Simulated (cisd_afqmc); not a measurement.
Input (AFQMC/CISD/cc-pV(D+d)Z; cisd_afqmc is a phaseless AFQMC code with CISD trial states that reads the integrals written by the unnamed code): A basis named .json is the Basis Set Exchange file of that set.

Input for the unnamed code:
```python
import cisd_afqmc

open("ham.yaml", "w").write("""\
crystal:
  periodic: [false, false, false]
  atoms:
    - {symbol: Si, position_ang: [-0.00000000, -0.00000000, -0.60350061]}
    - {symbol: F, position_ang: [0.00000000, 0.00000000, 0.93877873]}
basis:
  gaussian:
    orbitals: cc-pV_D+d_Z.json
total_charge: 1
magnetization: {spin_polarized: false}
correlation: {method: ccsd, electrons: outside_noble_gas, hamiltonian_folder: ham}
""")
rep = cisd_afqmc.dft("ham.yaml")
e_ccsd = rep["correlation"]["coupled_cluster"]["energy"]["hartree"]
out = cisd_afqmc.run("ham", e_ccsd, trial="CISD", walkers=200, populations=8, threads=8, dt=0.005, steps=40, early=24, settle=10, least=32,
    cut=5e-5, rank_cut=2e-4, target=0.0004, seconds=1500, seed=1, memory=17280, gpu=False)
```

Output:

```
orbitals 31, occupied [5], factors 165 of 387, rank of the doubles 64 of 130
E(HF) = -388.103121
E(CCSD) on the cut factors = -388.366116, shift to the whole factors 0.000005
Energy of the trial state on the determinant = -388.366077
  tau behind 7.2 of longer steps, mean of the populations' last blocks
   2.0  -388.37263
   4.0  -388.37411
   6.0  -388.37359
   8.0  -388.37241
  10.0  -388.37350
blocks 423 (0 outliers left out), error by blocks joined: 1: 0.00017, 2: 0.00021, 4: 0.00026, 8: 0.00030, 16: 0.00039
E(AFQMC/CISD) = -388.37316 +/- 0.00039
```

The error still grows at the longest joins of blocks, or few joins were possible, so the printed bar may be too narrow.
